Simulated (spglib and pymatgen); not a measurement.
**YMg₂Cu₉ in P6₃/mmc**

Space group P6₃/mmc (No. 194); a = b = 4.962 Å, c = 16.041 Å, α = β = 90.00°, γ = 120.00°

| atom | site | symmetry | x | y | z |
|---|---|---|---|---|---|
| Y | 2d | -6m2 | 0.6667 | 0.3333 | 0.2500 |
| Mg | 4f | 3m. | 0.6667 | 0.3333 | 0.0322 |
| Cu | 2c | -6m2 | 0.3333 | 0.6667 | 0.2500 |
| Cu | 12k | .m. | 0.1678 | 0.3356 | 0.1233 |
| Cu | 2b | -6m2 | 0.0000 | 0.0000 | 0.2500 |
| Cu | 2a | -3m. | 0.0000 | 0.0000 | 0.0000 |

**Question.** Expand the sites to the full conventional cell.

**Answer.** 24 atoms, in fractional coordinates:

```
atom       x       y       z
----  ------  ------  ------
Y     0.3333  0.6667  0.7500
Y     0.6667  0.3333  0.2500
Mg    0.3333  0.6667  0.5322
Mg    0.3333  0.6667  0.9678
Mg    0.6667  0.3333  0.0322
Mg    0.6667  0.3333  0.4678
Cu    0.3333  0.6667  0.2500
Cu    0.6667  0.3333  0.7500
Cu    0.1678  0.3356  0.1233
Cu    0.1678  0.3356  0.3767
Cu    0.1678  0.8322  0.1233
Cu    0.1678  0.8322  0.3767
Cu    0.3356  0.1678  0.6233
Cu    0.3356  0.1678  0.8767
Cu    0.6644  0.8322  0.1233
Cu    0.6644  0.8322  0.3767
Cu    0.8322  0.1678  0.6233
Cu    0.8322  0.1678  0.8767
Cu    0.8322  0.6644  0.6233
Cu    0.8322  0.6644  0.8767
Cu    0.0000  0.0000  0.2500
Cu    0.0000  0.0000  0.7500
Cu    0.0000  0.0000  0.0000
Cu    0.0000  0.0000  0.5000
```

Structure: Materials Project mp-13218, relaxed with DFT. Analysis: spglib and pymatgen, 0.01 Å.
